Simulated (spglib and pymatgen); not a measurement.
Film: NdAlNi, P-62m (No. 189), a = b = 7.0067 Å, c = 4.0626 Å, α = β = 90.00°, γ = 120.00°.

Substrate: TiO2, P4₂/mnm (No. 136), a = b = 4.5998 Å, c = 2.9592 Å, α = β = γ = 90.00°; face (110).

**Question.** Find a small coincidence cell for low-index faces of NdAlNi on TiO2 (110), and its misfit.

**Answer.** One answer among several that fit: lattice matching after Zur and McGill, cells up to 250 Å², about 3 % in length and 1 % in angle, strain as put on the film; geometry alone, chemistry at the interface ignored.

| film face | film meshes | substrate meshes | area (Å²) | side 1 (Å) | side 2 (Å) | angle (°) | strain 1 (%) | strain 2 (%) |
|---|---|---|---|---|---|---|---|---|
| (001) | none | – | – | – | – | – | – | – |
| (100) | 4 | 6 | 115.5 | 7.15 | 16.16 | 89.3 | +2.0 | -0.5 |
| (110) | none | – | – | – | – | – | – | – |
| (101) | none | – | – | – | – | – | – | – |

TiO2: Structure: Materials Project mp-2657, relaxed with DFT.

The structure is the DFT-relaxed one (GGA, GGA+U or r2SCAN) of Materials Project entry mp-1078757. (spglib and pymatgen; tolerance 0.01 Å.)
